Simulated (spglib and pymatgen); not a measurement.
```cif
data_O16Pb4S4
_chemical_formula_sum 'Pb4 S4 O16'
_space_group_name_H-M_alt 'Pnma'
_space_group_IT_number 62
_space_group_name_Hall '-P 2ac 2n'
_cell_length_a 12.89094
_cell_length_b 5.34151
_cell_length_c 5.56720
_cell_angle_alpha 90.000
_cell_angle_beta 90.000
_cell_angle_gamma 90.000
loop_
_atom_site_label
_atom_site_type_symbol
_atom_site_symmetry_multiplicity
_atom_site_Wyckoff_symbol
_atom_site_fract_x
_atom_site_fract_y
_atom_site_fract_z
_atom_site_occupancy
Pb1 Pb 4 c 0.12687 0.25000 0.09492 1
S1 S 4 c 0.37916 0.25000 0.22813 1
O1 O 8 d 0.44721 0.02332 0.26356 1
O2 O 4 c 0.16843 0.75000 0.48702 1
O3 O 4 c 0.29635 0.25000 0.41713 1
```

Problem. Do the factor-group analysis of the Γ-point phonons.

Solution. Point group mmm, 24 atoms in the primitive cell, 72 modes. Γ = 11Ag + 7B1g + 11B2g + 7B3g + 7Au + 11B1u + 7B2u + 11B3u. Acoustic: B1u + B2u + B3u. IR active: 10B1u + 6B2u + 10B3u. Raman active: 11Ag + 7B1g + 11B2g + 7B3g. Silent: 7Au. (Labels as in phonopy's character tables, standard setting.)

Structure: Materials Project mp-623984, relaxed with DFT. By spglib and pymatgen, symprec 0.01 Å.
